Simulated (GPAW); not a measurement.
GPAW 25.7.0, DFT, PBE, plane waves, PAW datasets of gpaw-data 1.0.1: Cs2HfBr6 (from the phase in space group 225, mp-1238793) (Br6Cs2Hf), 9 atoms. Basis and mesh were picked for this test and aren't claimed converged.

```json
{
 "cell": "7.75, 7.75, 7.75 Å; 60, 60, 60°",
 "task": "scf",
 "mode.name": "pw",
 "mode.ecut": "350 eV",
 "xc": "PBE",
 "k mesh": "2×2×2",
 "kpts.gamma": "true",
 "occupations.name": "fermi-dirac",
 "occupations.width": "0.001 eV",
 "convergence.density (electrons an electron)": "1e-05",
 "maxiter": "150",
 "parallel.kpt": "1",
 "parallel.band": "2",
 "parallel.domain": "1",
 "parallel.sl_auto": "false",
 "parallel.augment_grids": "true",
 "mixer.backend": "pulay (default)",
 "mixer.method": "separate (default)",
 "mixer.beta": "0.05 (default)",
 "mixer.nmaxold": "5 (default)",
 "mixer.weight": "50 (default)",
 "convergence.eigenstates (eV² an electron)": "4e-08 (default)",
 "convergence.energy (eV an electron)": "0.0005 (default)",
 "k-points after symmetry": "3",
 "bands": "47",
 "electrons": "72",
 "plane_waves": "4910",
 "coarse_grid": "35*35*35",
 "symmetry_operations": "48"
}
```

Settings of this run: eigensolver.name = rmm-diis, eigensolver.niter = 1; 2 ranks.

| iteration | energy (eV) | log10 change of eigenstates | log10 change of density |
|---|---|---|---|
| 2 | -34.382215 | -0.69 | -1.24 |
| 3 | -34.241906 | -1.29 | -1.31 |
| 4 | -33.998028 | -1.04 | -1.41 |
| 5 | -33.952856 | -1.44 | -1.63 |
| 6 | -34.034626 | -1.84 | -1.84 |
| 7 | -34.015111 | -2.16 | -1.92 |
| 8 | -34.030083 | -2.32 | -2.13 |
| 9 | -34.031827 | -2.66 | -2.49 |
| 10 | -34.033983 | -2.89 | -2.86 |
| 11 | -34.034892 | -3.01 | -2.90 |
| 12 | -34.035446 | -3.10 | -2.91 |
| 13 | -34.035829 | -3.22 | -3.04 |
| 14 | -34.036233 | -3.20 | -3.07 |
| 15 | -34.036012 | -3.28 | -3.01 |
| … | … | … | … |
| 76 | -34.001457 | -1.82 | -4.46 |
| 77 | -33.991248 | -1.81 | -4.41 |
| 78 | -34.007572 | -1.81 | -4.30 |
| 79 | -34.028310 | -1.80 | -4.49 |
| 80 | -33.998448 | -1.80 | -4.32 |
| 81 | -33.982357 | -1.80 | -4.37 |
| 82 | -34.002748 | -1.80 | -4.45 |
| 83 | -33.999050 | -1.80 | -4.54 |
| … | … | … | … |
| 143 | -34.024206 | -5.98 | -4.40 |
| 144 | -34.021545 | -6.00 | -4.58 |
| 145 | -34.020326 | -6.13 | -4.63 |
| 146 | -34.021487 | -6.15 | -4.78 |
| 147 | -34.023821 | -6.24 | -5.07 |
| 148 | -34.022233 | -6.20 | -4.94 |
| 149 | -34.022227 | -6.12 | -5.11 |
| 150 | -34.022275 | -6.14 | -5.03 |

It was not converged within maxiter = 150.

**Question.** What should be changed so that self-consistency is reached?

**Answer.** Several could match; the one computed here: eigensolver.niter = 5 (21 SCF iterations), all else kept. The other changes of this size gave: eigensolver.name = dav (31); eigensolver.niter = 3 (default) (40). Counts are of single runs.
